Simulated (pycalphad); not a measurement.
CALPHAD calculation (pycalphad, COST 507 light-alloy database (1999)), 1 atm. The database dates from 1999; later assessments differ in places, in temperatures and in the compounds included. Amounts are mole fractions of atoms. Kinetics are ignored, which matters at the lower temperatures.

Question: Give the equilibrium state of Al-0.1438Li-0.9877Cu (wt.%) at 500 K.

Answer: fcc, fraction 0.988, with 0.12 Li, 0.11 Cu wt.%; ALCULI_TB, fraction 0.012, with 1.5 Li, 54.8 Cu wt.%.

Question: Give the equilibrium state of Al-0.1438Li-0.9877Cu (wt.%) at 475 K.

Answer: fcc, fraction 0.987, with 0.11 Li, 0.07 Cu wt.%; ALCULI_TB, fraction 0.011, with 1.5 Li, 54.8 Cu wt.%; ALCULI_T1, fraction 0.002, with 5.6 Li, 51.1 Cu wt.%.

Database names, with the compositions (at.%) that they take in these runs: ALCULI_TB: Al 60 Cu 32 Li 8; ALCULI_T1: Al 50 Li 25 Cu 25.
